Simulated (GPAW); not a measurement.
Worked example: self-consistent single point of NaI (I4mm, 2 atoms in the cell) in GPAW.

Computed with LDA (Perdew-Wang 92), GPAW PAW datasets LDA (gpaw-data 1.0.1) (plane waves; GPAW).

The change in words: 1 x 1 x 1 supercell, one I atom moved by 0.02 angstrom along z. Reference geometry:
```xyz
2
Lattice="0.0000 3.2447 3.2447 3.2447 0.0000 3.2447 3.2447 3.2447 0.0000" Properties=species:S:1:pos:R:3 pbc="T T T"
Na     0.0000     0.0000     0.0000
I      3.2447     3.2447     3.2447
```

Reference input (self-consistent single point, DFT LDA (Perdew-Wang 92), plane waves, GPAW PAW datasets LDA (gpaw-data 1.0.1)): mode = pw; ecut = 850 eV; xc = LDA; kpts = 3 3 3; mesh shift (steps) = 0 0 0; occupations.name = fermi-dirac; occupations.width = 0.01 eV; nbands = -8; convergence.bands = -6; symmetry.symmorphic = false; symmetry.tolerance = 0.0005; maxiter = 150. This run's input differs from it in these lines:

```diff
@@ -9,3 +9,3 @@
               positions=[[0.000000, 0.000000, 0.000000],
-                         [3.244705, 3.244705, 3.244705]],
+                         [3.244705, 3.244705, 3.264705]],
               pbc=True)
```

Output (repeated stretches shortened):

```
     iter     time        total  log10-change:
                         energy   eigst   dens
iter:   1 --:--:--    -5.975600   +0.22
iter:   2 --:--:--    -5.971131   +0.03  -1.41
iter:   3 --:--:--    -5.942888   -1.97  -1.44
iter:   4 --:--:--    -5.943344   -3.31  -1.75
iter:   5 --:--:--    -5.942186c  -3.85  -1.90
iter:   6 --:--:--    -5.942163c  -5.65  -3.07
iter:   7 --:--:--    -5.942170c  -6.41  -3.27
iter:   8 --:--:--    -5.942147c  -5.86  -3.22
iter:   9 --:--:--    -5.942148c  -7.51c -3.92
iter:  10 --:--:--    -5.942150c  -7.54c -3.92
iter:  11 --:--:--    -5.942146c  -7.26  -3.99
iter:  12 --:--:--    -5.942146c  -8.37c -4.46c
Converged after 12 iterations.

Dipole moment: (-0.000000, -0.000000, 0.013573) |e|*Ang

Energy contributions relative to reference atoms: (reference = -197782.193773)

Kinetic:         +7.608771
Potential:       -7.781877
External:        +0.000000
XC:              -5.721754
Entropy (-ST):   -0.000000
Local:           -0.047286
SIC:             +0.000000
--------------------------
Free energy:     -5.942146
Extrapolated:    -5.942146

Showing only first 2 kpts
 Kpt  Band  Eigenvalues  Occupancy
  0     5      0.42904    2.00000
  0     6      0.42904    2.00000
  0     7      3.73222    0.00000
  0     8      8.24511    0.00000

  1     5     -1.04121    2.00000
  1     6     -0.07862    2.00000
  1     7      5.77793    0.00000
  1     8      7.32348    0.00000

Fermi level: 1.88878

Gap: 3.303 eV
Transition (v -> c):
  (s=0, k=0, n=6, [0.00, 0.00, 0.00]) -> (s=0, k=0, n=7, [0.00, 0.00, 0.00])
No difference between direct/indirect transitions
Energy (eV): -5.942146

Forces in eV/Ang:
  0 Na    0.00000    0.00000    0.01269
  1 I     0.00000    0.00000   -0.01203

Stress tensor:
     0.008434     0.000000    -0.000000
     0.000000     0.008434     0.000000
    -0.000000     0.000000     0.008394
Stress (GPa, Voigt): [ 1.3513  1.3513  1.3448  0.     -0.      0.    ]
```

The run converged in 12 iterations. GPAW prints stress with tension positive. Against the reference run the free energy is nearly the same (within 1 meV/atom), the pressure stays at -1.35 GPa, the largest force goes from 0.000 to 0.013 eV/Å and the gap on the mesh stays at 3.303 eV.

The starting cell has typed, rounded lattice constants, without a prior relaxation at this level. Its lattice was rescaled by up to half a per cent. For this run, on top of that: 1 x 1 x 1 supercell, one I atom moved by 0.02 angstrom along z. Spin-orbit coupling is off.
